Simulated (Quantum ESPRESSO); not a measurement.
Input and output of a self-consistent single point for MoS2 (P3m1, 6 atoms in the cell) (Quantum ESPRESSO).

Method of the run: PBE, GBRV 1.5 ultrasoft (PBE) pseudopotentials (plane waves; Quantum ESPRESSO).

```yaml
crystal:
  lattice:
    - [1.57210, -2.72296, 0.00000]
    - [1.57210, 2.72296, 0.00000]
    - [0.00000, 0.00000, 12.23850]
  atoms:
    - { symbol: Mo, position: [0.33333, 0.66667, 0.25409] }
    - { symbol: Mo, position: [0.66667, 0.33333, 0.75000] }
    - { symbol: S, position: [0.33333, 0.66667, 0.87900] }
    - { symbol: S, position: [0.66667, 0.33333, 0.37900] }
    - { symbol: S, position: [0.66667, 0.33333, 0.12100] }
    - { symbol: S, position: [0.33333, 0.66667, 0.62100] }
```

Reference input (self-consistent single point, DFT, PBE, plane waves, GBRV 1.5 ultrasoft (PBE) pseudopotentials): ecutwfc = 40 Ry; ecutrho = 320 Ry; occupations = smearing; smearing = fd; degauss = 0.000734986 Ry; potentials = {Mo: mo_pbe_v1.uspp.F.UPF, S: s_pbe_v1.4.uspp.F.UPF}; K_POINTS = automatic 4 4 1 0 0 0; conv_thr = 1e-11 Ry; mixing_beta = 0.7. This run's input differs from it in these lines:

```diff
@@ -17,2 +17,3 @@
   degauss = 0.000734986
+  nbnd = 26
 /
```

The program printed (abridged):

```
     Self-consistent Calculation

     iteration #  1     ecut=    40.00 Ry     beta= 0.70

 %%%%%%%%%%%%%%%%%%%%%%%%%%%%%%%%%%%%%%%%%%%%%%%%%%%%%%%%%%%%%%%%%%%%%%%%%%%%%%
     Error in routine efermig (1):
     internal error, cannot bracket Ef
 %%%%%%%%%%%%%%%%%%%%%%%%%%%%%%%%%%%%%%%%%%%%%%%%%%%%%%%%%%%%%%%%%%%%%%%%%%%%%%

     stopping ...
```

The program stopped with an error at about iteration 1. 

The starting cell has typed, rounded lattice constants, without a prior relaxation at this level. Its lattice was rescaled by up to half a per cent. One atom was moved a little off its site on purpose.
